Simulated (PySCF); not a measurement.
Computed with PySCF with PBE-D3(BJ)/def2-TZVP // B3LYP-D3(BJ)/def2-TZVP. All species are isolated molecules in the gas phase. One relaxed conformer stands for a flexible species; it need not be the lowest. 

Reference species (SMILES): `O=C1CC1` (neutral, multiplicity 1).

| Quantity | Value |
|---|---|
| HOMO | -5.51 eV |
| LUMO | -2.09 eV |

Changed species: `C=CC=O` (C–C–C–O torsion 180°).

Question: What does the change do to the HOMO and LUMO?

Answer: the HOMO falls by 0.43 eV, to -5.94 eV; the LUMO drops by 0.86 eV, to -2.95 eV.
